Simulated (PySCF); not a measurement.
Gas-phase reaction: 6 HPO2 ⇌ 4 HPO3 + P2 + H2

Energies from PySCF, thermal terms from the rigid-rotor harmonic-oscillator model, ideal gas at 1 bar. † marks an energy on the PBE0/def2-TZVP geometry and frequencies; other levels use their own. CCSD(T) freezes the core. 6-31G* has spherical d functions here. All species are closed-shell singlets. B3LYP is the form with VWN-RPA correlation. HPO2, HPO3: computed as isolated molecules; such fragments, hydroxides, amides, oligomers or adducts are transient or little studied in the gas. CCSD(T) isn't extrapolated to the basis-set limit.

```json
[
 {"level": "B3LYP/6-31G*", "ΔH°(298 K), kJ": "187"},
 {"level": "CCSD(T)/def2-TZVPP†", "ΔH°(298 K), kJ": "105"},
 {"level": "M06-2X/def2-TZVP†", "ΔH°(298 K), kJ": "[?]"},
 {"level": "PBE/def2-SVP", "ΔH°(298 K), kJ": "[?]"},
 {"level": "LDA/def2-TZVP†", "ΔH°(298 K), kJ": "100"},
 {"level": "ωB97X-V/def2-TZVP†", "ΔH°(298 K), kJ": "[?]"}
]
```

Task: What belongs in the gaps?

Result: 
- M06-2X/def2-TZVP†, ΔH°(298 K), kJ: 127
- PBE/def2-SVP, ΔH°(298 K), kJ: 177
- ωB97X-V/def2-TZVP†, ΔH°(298 K), kJ: 123
